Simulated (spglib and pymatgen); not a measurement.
# K2MnF4 in I4/mmm

```cif
data_F8K4Mn2
_chemical_formula_sum 'K4 Mn2 F8'
_space_group_name_H-M_alt 'I4/mmm'
_space_group_IT_number 139
_space_group_name_Hall '-I 4 2'
_cell_length_a 4.15452
_cell_length_b 4.15452
_cell_length_c 13.20523
_cell_angle_alpha 90.000
_cell_angle_beta 90.000
_cell_angle_gamma 90.000
loop_
_atom_site_label
_atom_site_type_symbol
_atom_site_symmetry_multiplicity
_atom_site_Wyckoff_symbol
_atom_site_fract_x
_atom_site_fract_y
_atom_site_fract_z
_atom_site_occupancy
K1 K 4 e 0.00000 0.00000 0.35460 1
Mn1 Mn 2 a 0.00000 0.00000 0.00000 1
F1 F 4 e 0.00000 0.00000 0.15976 1
F2 F 4 c 0.00000 0.50000 0.00000 1
```

Task: What layers does a cut along (110) meet, and what is the surface unit cell?

Result: Surface mesh 5.875 Å × 7.227 Å, angle 114.0°, area 38.79 Å². The stacking repeats (up to a lateral shift) every 2.938 Å. Layers (atoms within 0.1 Å grouped), per mesh:

```
layer  height (Å)     atoms  formal charge  gap to next (Å)
-----  ----------  --------  -------------  ---------------
1            0.00        F2             -2             1.47
2            1.47  F2 K2 Mn             +2             1.47
```

With formal charges K +1, Mn +2, F -1: every repeat unit of whole layers carries a dipole, Tasker type III (polar); the ideal cut needs charge compensation.

The structure is the DFT-relaxed one (GGA, GGA+U or r2SCAN) of Materials Project entry mp-557610. By spglib and pymatgen, symprec 0.01 Å.
